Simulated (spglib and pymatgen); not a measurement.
Space group Im-3m (No. 229); a = b = c = 8.814 Å, α = β = γ = 90.00°

```tsv
atom	site	symmetry	x	y	z
Tm	12e	4m.m	0.0000	0.0000	0.2903
Ga	8c	.-3m	0.2500	0.2500	0.2500
Ni	24h	m.m2	0.0000	0.3386	0.3386
```

Task: Compute the powder pattern for Cu Kα radiation (λ = 1.54184 Å).

Result: Simulated powder pattern, Cu Kα, λ = 1.54184 Å (kinematic, ideal powder, no thermal factors, no anomalous dispersion; the 30 strongest lines at most, above 1 %, up to 2θ = 90°):

| 2θ (°) | d (Å) | I/Imax (%) | hkl |
|---|---|---|---|
| 14.21 | 6.232 | 1.1 | (110) |
| 20.15 | 4.407 | 1.8 | (200) |
| 24.74 | 3.598 | 24 | (211) |
| 28.65 | 3.116 | 2.3 | (220) |
| 32.11 | 2.787 | 40 | (310) |
| 35.28 | 2.544 | 49 | (222) |
| 38.21 | 2.356 | 25 | (321) |
| 40.96 | 2.203 | 28 | (400) |
| 43.57 | 2.077 | 100 | (330)+(411) |
| 46.05 | 1.971 | 4.6 | (420) |
| 48.44 | 1.879 | 2.3 | (332) |
| 52.97 | 1.729 | 4.0 | (510)+(431) |
| 57.25 | 1.609 | 22 | (521) |
| 59.31 | 1.558 | 9.4 | (440) |
| 61.33 | 1.512 | 13 | (433)+(530) |
| 63.31 | 1.469 | 7.8 | (600) |
| 65.26 | 1.430 | 17 | (532)+(611) |
| 67.17 | 1.394 | 2.4 | (620) |
| 70.93 | 1.329 | 20 | (622) |
| 74.60 | 1.272 | 6.2 | (444) |
| 76.41 | 1.246 | 4.0 | (710)+(550) |
| 80.00 | 1.199 | 28 | (633)+(552) |
| 83.54 | 1.157 | 8.2 | (730) |
| 87.06 | 1.119 | 7.7 | (651)+(732) |
| 88.81 | 1.102 | 2.2 | (800) |

Structure: Materials Project mp-1192294, relaxed with DFT. Analysis: spglib and pymatgen, 0.01 Å.
